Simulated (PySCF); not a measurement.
Gas-phase reaction: 2 Cu + Br2 = 2 CuBr

Energies from PySCF, thermal terms from the rigid-rotor harmonic-oscillator model, ideal gas at 1 bar. † marks an energy on the PBE0/def2-TZVP geometry and frequencies. MP2 and CCSD(T) freeze the core. Open shells (unrestricted): Cu (multiplicity 2); the rest are closed-shell singlets. Br, Cu: all electrons, no relativistic terms. MP2 isn't extrapolated to the basis-set limit; its ΔH°(298 K) is -504.7 kJ in def2-SVP and -470.8 kJ in def2-TZVPP. CCSD(T) isn't extrapolated to the basis-set limit; its ΔH°(298 K) is -476.4 kJ in def2-SVP and -448.7 kJ in def2-TZVPP. The harmonic model lacks anharmonicity and excited electronic states, which grow with temperature; levels with a mode under 35 cm⁻¹ are left out. Warning, large T1 diagnostic: CuBr (CCSD(T)/def2-SVP†).

```csv
level,"ΔE electronic, kJ","ΔH°(298 K), kJ","ΔS°(298 K), J/K","ΔG°(600 K), kJ"
CCSD(T)/def2-SVP†,-475,-476,-80,-428
HF/def2-TZVP†,-386,-387,-80,-338
MP2/def2-SVP†,-504,-505,-80,-456
PBE/def2-TZVP†,-411,-412,-80,-364
ωB97X-V/def2-TZVP†,-456,-457,-80,-409
```
ΔH° is lowest at MP2/def2-SVP† and highest at HF/def2-TZVP†. No reference value is set beside these.
